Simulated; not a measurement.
# YGe in Fm-3m

Space group Fm-3m (No. 225); a = 5.7914 Å, b = 5.7914 Å, c = 5.7914 Å, α = 90.00°, β = 90.00°, γ = 90.00°

```
atom  site  symmetry       x       y       z
----  ----  --------  ------  ------  ------
Ge      4a      m-3m  0.0000  0.0000  0.0000
Y       4b      m-3m  0.5000  0.5000  0.5000
```

### Question
Generate every atomic position in the conventional cell.

### Answer
8 atoms, in fractional coordinates:

```csv
atom,x,y,z
Ge,0.0000,0.0000,0.0000
Ge,0.0000,0.5000,0.5000
Ge,0.5000,0.0000,0.5000
Ge,0.5000,0.5000,0.0000
Y,0.0000,0.0000,0.5000
Y,0.0000,0.5000,0.0000
Y,0.5000,0.0000,0.0000
Y,0.5000,0.5000,0.5000
```

The structure was relaxed: PBEsol, not spin-polarised, no dispersion term. These elements were put into this structure type; it need not be a real phase. Analysis: spglib and pymatgen, 0.01 Å.
